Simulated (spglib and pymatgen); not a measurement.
# Gd3ReO7 structure problem

Gd₃ReO₇: orthorhombic, a = 10.7502 Å, b = 7.4885 Å, c = 7.5018 Å, α = 90.00°, β = 90.00°, γ = 90.00°.

### Question
Give the spacings of the planes (201) and (013) and the angle between them.

### Answer
d(201) = 4.369 Å, d(013) = 2.372 Å, angle between normals 56.5°; both lie in the zone [-1 -6 2].

### Question
Compute d for (221) and (3 -1 1) and their interplanar angle.

### Answer
d(221) = 2.843 Å, d(3 -1 1) = 2.969 Å, angle between normals 73.3°; both lie in the zone [3 1 -8].

### Question
Give the spacings of the planes (301) and (0 -1 2) and the angle between them.

### Answer
d(301) = 3.233 Å, d(0 -1 2) = 3.354 Å, angle between normals 67.3°; both lie in the zone [1 -6 -3].

Structure: Materials Project mp-31101, relaxed with DFT. By spglib and pymatgen, symprec 0.01 Å.
